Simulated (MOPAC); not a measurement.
MOPAC input (PM6):

```
PM6 PRECISE GNORM=0.05 LET XYZ GEO-OK AUX(PRECISION=9) THREADS=1
Be3

Be   -1.08798700 1   -0.64175900 1    0.00467500 1
Be    1.09965000 1   -0.62090800 1    0.02888200 1
Be   -0.01166300 1    1.26266800 1   -0.03355700 1
```

From the output:

```
                                                       MOPAC v23.2.5 Linux

          FINAL HEAT OF FORMATION =        121.00047 KCAL/MOL =     506.26598 KJ/MOL

          COSMO AREA              =         80.96 SQUARE ANGSTROMS
          COSMO VOLUME            =         67.26 CUBIC ANGSTROMS

          GRADIENT NORM           =          0.00690          =       0.00398 PER ATOM
          IONIZATION POTENTIAL    =          7.493020 EV
          HOMO LUMO ENERGIES (EV) =         -7.493  0.903
          NO. OF FILLED LEVELS    =          3
          MOLECULAR WEIGHT        =         27.0365         POINT GROUP:  D3h

          MOLECULAR DIMENSIONS (Angstroms)

            Atom       Atom       Distance
           Be     3   Be     1     1.00042
           Be     2   Be     3     0.86639
           Be     2   Be     1     0.00000

          SCF CALCULATIONS        =         12

   ATOM   CHEMICAL          X               Y               Z
  NUMBER   SYMBOL      (ANGSTROMS)     (ANGSTROMS)     (ANGSTROMS)

     1      Be         -0.49748844  *  -0.29344786  *   0.00213767  *
     2      Be          0.50282154  *  -0.28391382  *   0.01320647  *
     3      Be         -0.00533310  *   0.57736268  *  -0.01534414  *

                             CARTESIAN COORDINATES

   1   Be       -0.497488444    -0.293447856     0.002137670
   2   Be        0.502821542    -0.283913822     0.013206470
   3   Be       -0.005333097     0.577362678    -0.015344140

           Empirical Formula: Be3  =     3 atoms

      MOLECULAR POINT GROUP   :   D3h

                  EIGENVALUES
 -14.64677  -7.49302  -7.49302   0.90269   4.25046   4.25046   6.10988   7.46173
   7.46173   7.60249   9.83203   9.83203

              NET ATOMIC CHARGES AND DIPOLE CONTRIBUTIONS

  ATOM NO.   TYPE          CHARGE      No. of ELECS.   s-Pop       p-Pop
    1         Be          -0.000000        2.0000     0.90028     1.09972
    2         Be           0.000000        2.0000     0.90028     1.09972
    3         Be           0.000000        2.0000     0.90028     1.09972
 DIPOLE           X         Y         Z       TOTAL
 POINT-CHG.     0.000     0.000    -0.000     0.000
 HYBRID        -0.000    -0.000    -0.000     0.000
 SUM           -0.000    -0.000    -0.000     0.000

          ATOMIC ORBITAL ELECTRON POPULATIONS

     Atom    s        px        py        pz
    1 Be   0.90028   0.35952   0.73943   0.00077
    2 Be   0.90028   0.34695   0.75241   0.00037
    3 Be   0.90028   0.94290   0.15659   0.00023

 **********************
 *                    *
 * JOB ENDED NORMALLY *
 *                    *
 **********************

 == MOPAC DONE ==
```

The geometry given is a B3LYP-D3(BJ)/def2-TZVP minimum.
